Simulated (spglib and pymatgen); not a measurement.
# Lu$_{6}$WO$_{12}$: a form to analyse

A powder of Lu₆WO₁₂ is trigonal.

Simulated powder pattern, Cu Kα, λ = 1.54184 Å (kinematic, ideal powder, no thermal factors, no anomalous dispersion; the 18 strongest lines at most, above 1 %, up to 2θ = 90°):

| 2θ (°) | I/Imax (%) |
|---|---|
| 22.40 | 5.1 |
| 23.70 | 3.8 |
| 29.61 | 30 |
| 30.31 | 100 |
| 34.94 | 48 |
| 35.21 | 6.2 |
| 44.58 | 4.2 |
| 49.78 | 24 |
| 50.70 | 27 |
| 52.39 | 6.1 |
| 58.99 | 11 |
| 59.81 | 23 |
| 60.22 | 13 |
| 63.05 | 10 |
| 73.79 | 6.0 |
| 82.53 | 8.9 |
| 83.62 | 5.4 |
| 85.03 | 6.3 |

Task: What lattice and cell parameters give these lines?

Result: Centring R, a = b = 9.5280 Å, c = 9.0521 Å, α = β = 90.00°, γ = 120.00°. Lines: 22.40° (0 1 -1 2), 23.70° (0 2 -2 1), 29.61° (0003), 30.31° (3 -1 -2 1)+(2 1 -3 1), 34.94° (1 2 -3 2)+(3 -2 -1 2), 35.21° (1 1 -2 3)+(2 -1 -1 3), 44.58° (3 0 -3 3)+(0 3 -3 3), 49.78° (3 -1 -2 4)+(2 1 -3 4), 50.70° (4 1 -5 0)+(1 4 -5 0), 52.39° (2 3 -5 2)+(5 -3 -2 2), 58.99° (1 2 -3 5)+(3 -2 -1 5), 59.81° (5 -4 -1 3)+(4 1 -5 3), 60.22° (2 4 -6 1)+(6 -4 -2 1), 63.05° (6 -2 -4 2)+(4 2 -6 2), 73.79° (2 4 -6 4)+(6 -4 -2 4), 82.53° (8 -5 -3 1)+(7 0 -7 1), 83.62° (5 -4 -1 6)+(4 1 -5 6), 85.03° (0 7 -7 2)+(5 3 -8 2). The structure behind the pattern has space group R-3, hexagonal axes (No. 148); the lines alone need not fix it.

Coordinates from mp-756479 of the Materials Project (computed, not measured). Worked out with spglib and pymatgen to 0.01 Å.
